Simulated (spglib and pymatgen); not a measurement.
Space group Ibam (No. 72); a = 7.2280 Å, b = 13.7796 Å, c = 6.5490 Å, α = 90.00°, β = 90.00°, γ = 90.00°

```
atom  site  symmetry       x       y       z
----  ----  --------  ------  ------  ------
Rb      8j       ..m  0.3275  0.1452  0.0000
Co      4a       222  0.0000  0.0000  0.2500
Se      8j       ..m  0.3267  0.4035  0.0000
```

Problem. Generate every atomic position in the conventional cell.

Solution. 20 atoms, in fractional coordinates:

```
atom       x       y       z
----  ------  ------  ------
Rb    0.1725  0.3548  0.5000
Rb    0.1725  0.6452  0.0000
Rb    0.3275  0.1452  0.0000
Rb    0.3275  0.8548  0.5000
Rb    0.6725  0.1452  0.5000
Rb    0.6725  0.8548  0.0000
Rb    0.8275  0.3548  0.0000
Rb    0.8275  0.6452  0.5000
Co    0.0000  0.0000  0.2500
Co    0.0000  0.0000  0.7500
Co    0.5000  0.5000  0.2500
Co    0.5000  0.5000  0.7500
Se    0.1733  0.0965  0.5000
Se    0.1733  0.9035  0.0000
Se    0.3267  0.4035  0.0000
Se    0.3267  0.5965  0.5000
Se    0.6733  0.4035  0.5000
Se    0.6733  0.5965  0.0000
Se    0.8267  0.0965  0.0000
Se    0.8267  0.9035  0.5000
```

The structure is the DFT-relaxed one (GGA, GGA+U or r2SCAN) of Materials Project entry mp-8769. Analysis: spglib and pymatgen, 0.01 Å.
